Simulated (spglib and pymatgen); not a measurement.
Here is the system:

```xyz
12
Lattice="7.1142 0.0000 0.0000 0.0000 4.4484 0.0000 0.0000 0.0000 7.3925" Properties=species:S:1:pos:R:3 pbc="T T T"
Sm     6.9931     1.1121     5.1571
Sm     0.1211     3.3363     2.2354
Sm     3.6782     3.3363     1.4608
Sm     3.4360     1.1121     5.9317
Ge     2.2200     1.1121     3.0408
Ge     4.8942     3.3363     4.3517
Ge     1.3371     3.3363     6.7371
Ge     5.7771     1.1121     0.6554
Rh     4.8936     1.1121     3.0632
Rh     2.2206     3.3363     4.3293
Rh     5.7777     3.3363     6.7594
Rh     1.3365     1.1121     0.6331
```

**Question.** Determine the space group and list the independent atoms.

**Answer.** Orthorhombic, point group mmm, Pearson symbol oP12; the primitive cell holds 12 atoms. Sites, in one of the equivalent choices of origin:

Space group Pnma (No. 62); a = 7.114 Å, b = 4.448 Å, c = 7.393 Å, α = 90.00°, β = 90.00°, γ = 90.00°

```
atom  site  symmetry       x       y       z
----  ----  --------  ------  ------  ------
Sm      4c       .m.  0.0170  0.7500  0.3024
Ge      4c       .m.  0.3120  0.2500  0.4113
Rh      4c       .m.  0.1879  0.2500  0.0856
```

Coordinates from mp-1103463 of the Materials Project (computed, not measured). Analysis: spglib and pymatgen, 0.01 Å.
